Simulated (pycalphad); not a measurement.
All values are pycalphad results on the COST 507 light-alloy database (1999) (1 atm), not direct measurements. The data set is of 1999 and partly superseded. Phase fractions are per mole of atoms.

Task: Give the equilibrium state of Al-3.47Cu-0.6Mg (at.%) at 540 K.

Result: FCC_A1, fraction 0.897, with 0.14 Cu, 0.45 Mg at.%; ALCU_THETA, fraction 0.095, with 33.2 Cu, no Mg at.%; SPHASE, fraction 0.008, with 25.0 Cu, 25.0 Mg at.%.

Task: Give the equilibrium state of Al-3.47Cu-0.6Mg (at.%) at 700 K.

Result: FCC_A1, fraction 0.919, with 0.90 Cu, 0.65 Mg at.%; ALCU_THETA, fraction 0.081, with 32.6 Cu, no Mg at.%.

Database names, with the compositions (at.%) that they take in these runs: ALCU_THETA: Al 67 Cu 32; SPHASE: Al 50 Cu 25 Mg 25. FCC_A1 is fcc. An entry "none" or "no" means that the model of the phase leaves that element out.
